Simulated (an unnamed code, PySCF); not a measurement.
Gas-phase reaction (SMILES): CCCS + 2 C (CH4) -> 2 CC (C2H6) [ethane] + CS (CH4S) [methanethiol]; bond separation energy.

Geometries: B3LYP-D3(BJ)/def2-TZVP minima from the unnamed code, one conformer each, not searched for the lowest. Valence correlation only, unless marked. Spin-orbit coupling is left out. No relativistic terms. CBS marks a two-point X^-3 extrapolation of the correlation energy; Hartree-Fock from the larger set. [CCSD(T)-MP2]/basis is that difference in the basis named. Thermal terms are rigid-rotor harmonic-oscillator values from B3LYP-D3(BJ) frequencies (PySCF) at 298.15 K and 1 atm. 1 Eh = 627.5095 kcal/mol.

```tsv
species	E, RI-MP2/CBS(cc-pV(T+d)Z,cc-pV(Q+d)Z)+[CCSD(T)-MP2]/cc-pV(T+d)Z (unnamed code) (Eh)	E, PBE-D3(BJ)/def2-TZVPD (unnamed code + dftd3) (Eh)	H - E (Eh)	G - E (Eh)
CCCS	-516.74696	-517.04629	0.11001	0.07405
C (CH4)	-40.46125	-40.46420	0.04840	0.02728
CC (C2H6)	-79.71807	-79.73427	0.07887	0.05302
CS (CH4S)	-438.22452	-438.49820	0.05042	0.02163
```

Q: Work out ΔE and ΔH, ΔG, ΔS and the equilibrium constant at 298.15 K at the first level, then ΔH at the second.

A: 
1. ΔE = [2×(-79.71807) + (-438.22452)] - [(-516.74696) + 2×(-40.46125)] = 0.00880 Eh = 5.5 kcal/mol at RI-MP2/CBS(cc-pV(T+d)Z,cc-pV(Q+d)Z)+[CCSD(T)-MP2]/cc-pV(T+d)Z.
2. The terms H - E add up to 0.00135 Eh, so ΔH = (0.00880 + (0.00135))×627.5095 = 6.4 kcal/mol.
3. The terms G - E add up to -0.00094 Eh, so ΔG = 4.9 kcal/mol, and ΔS = (0.00135 - (-0.00094))×627509.5/298.15 = 4.8 cal/(mol K).
4. log10 K = -ΔG/(RT ln 10) = -3.6, with RT ln 10 = 1.3642 kcal/mol.
5. At PBE-D3(BJ)/def2-TZVPD the same steps give ΔE = 5.0 and ΔH = 5.8 kcal/mol, a shift of -0.6 from the first level.
6. Tabulated enthalpies of formation (CCCS -16.2 kcal/mol, CRC Handbook; C (CH4) -17.8 kcal/mol, ATcT 1.112; CC (C2H6) -20.0 kcal/mol, ATcT 1.112; CS (CH4S) -5.5 kcal/mol, G2/97 table) give ΔH = 6.3, so the errors are +0.1 and -0.5 kcal/mol; the tables hold anharmonic motion, scalar relativity, and any other conformers, which both levels lack, and core correlation, which the frozen-core level lacks. G2/97 and CRC values are older and not checked against later work.
